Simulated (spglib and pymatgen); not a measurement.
Space group Imma (No. 74); a = 5.8290 Å, b = 8.1839 Å, c = 5.8464 Å, α = 90.00°, β = 90.00°, γ = 90.00°

```json
[
 {"atom": "Sr", "site": "4e", "symmetry": "mm2", "x": "0.0000", "y": "0.2500", "z": "0.5105"},
 {"atom": "Zr", "site": "4a", "symmetry": "2/m..", "x": "0.0000", "y": "0.0000", "z": "0.0000"},
 {"atom": "O", "site": "4e", "symmetry": "mm2", "x": "0.0000", "y": "0.2500", "z": "0.0820"},
 {"atom": "O", "site": "8g", "symmetry": ".2.", "x": "0.2500", "y": "0.5450", "z": "0.2500"}
]
```

Question: With the formal charges Sr +2, Zr +4, O -2, give the electrostatic site potentials and the Ewald energy per formula unit.

Answer: Ewald energy -171.78 eV per SrZrO3 (-16574 kJ/mol). Potentials: Sr (4e) -19.74 V, Zr (4a) -42.23 V, O (4e) 22.37 V, O (8g) 22.61 V (zero of potential: the cell average). This is the point-charge term alone, without repulsion, polarisation or covalency.

Coordinates from mp-1080575 of the Materials Project (computed, not measured). (spglib and pymatgen; tolerance 0.01 Å.)
